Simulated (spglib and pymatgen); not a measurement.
# Sm$_{3}$Dy: one structure

```cif
data_Dy2Sm6
_chemical_formula_sum 'Sm6 Dy2'
_space_group_name_H-M_alt 'I4/mmm'
_space_group_IT_number 139
_space_group_name_Hall '-I 4 2'
_cell_length_a 5.11120
_cell_length_b 5.11120
_cell_length_c 10.17964
_cell_angle_alpha 90.000
_cell_angle_beta 90.000
_cell_angle_gamma 90.000
loop_
_atom_site_label
_atom_site_type_symbol
_atom_site_symmetry_multiplicity
_atom_site_Wyckoff_symbol
_atom_site_fract_x
_atom_site_fract_y
_atom_site_fract_z
_atom_site_occupancy
Sm1 Sm 4 d 0.00000 0.50000 0.25000 1
Sm2 Sm 2 b 0.00000 0.00000 0.50000 1
Dy1 Dy 2 a 0.00000 0.00000 0.00000 1
```

Task: Compute the powder pattern for Cu Kα radiation (λ = 1.54184 Å).

Result: Simulated powder pattern, Cu Kα, λ = 1.54184 Å (kinematic, ideal powder, no thermal factors, no anomalous dispersion; the 30 strongest lines at most, above 1 %, up to 2θ = 90°):

| 2θ (°) | I/Imax (%) | hkl |
|---|---|---|
| 30.33 | 100 | (112) |
| 35.11 | 34 | (200) |
| 35.27 | 17 | (004) |
| 50.51 | 12 | (220) |
| 50.62 | 24 | (204) |
| 60.06 | 29 | (312) |
| 60.26 | 14 | (116) |
| 63.10 | 12 | (224) |
| 74.22 | 3.8 | (400) |
| 74.58 | 1.9 | (008) |
| 82.23 | 5.9 | (332) |
| 82.41 | 12 | (316) |
| 84.84 | 5.5 | (420) |
| 84.92 | 5.5 | (404) |
| 85.19 | 5.5 | (208) |

The structure is the DFT-relaxed one (GGA, GGA+U or r2SCAN) of Materials Project entry mp-978906. Analysis: spglib and pymatgen, 0.01 Å.
